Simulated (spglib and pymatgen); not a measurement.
The cell below is in an arbitrary setting: basis, origin, orientation and order of atoms are not standard.

```
CELL_PARAMETERS angstrom
      4.29761     4.29761     0.00000
     -4.29761    -4.29761    10.13573
      0.00000    -4.29761    10.13573
ATOMIC_POSITIONS crystal
  Ge 0.07213 0.94531 0.95194
  Ge 0.94245 0.81563 0.45194
  Ge 0.57213 0.94531 0.95194
  Ge 0.70181 0.07499 0.45194
  Ir 0.94524 0.31842 0.45194
  Ir 0.69902 0.57220 0.45194
  Ir 0.07213 0.44531 0.95194
  Ir 0.57213 0.44531 0.95194
  La 0.32863 0.20181 0.45194
  La 0.31563 0.68881 0.45194
```

Question: What is the symmetry of this crystal? Give space group, standard cell and sites.

Answer: Tetragonal, point group 4/mmm, Pearson symbol tP10; the primitive cell holds 10 atoms. Sites, in one of the equivalent choices of origin:

Space group P4/nmm, origin choice 1 (No. 129); a = 4.2976 Å, b = 4.2976 Å, c = 10.1357 Å, α = 90.00°, β = 90.00°, γ = 90.00°

| atom | site | symmetry | x | y | z |
|---|---|---|---|---|---|
| La | 2c | 4mm | 0.0000 | 0.5000 | 0.2565 |
| Ge | 2b | -4m2 | 0.5000 | 0.5000 | 0.5000 |
| Ge | 2c | 4mm | 0.5000 | 0.0000 | 0.1297 |
| Ir | 2a | -4m2 | 0.0000 | 0.0000 | 0.0000 |
| Ir | 2c | 4mm | 0.5000 | 0.0000 | 0.3731 |

The structure is the DFT-relaxed one (GGA, GGA+U or r2SCAN) of Materials Project entry mp-1095046. By spglib and pymatgen, symprec 0.01 Å.
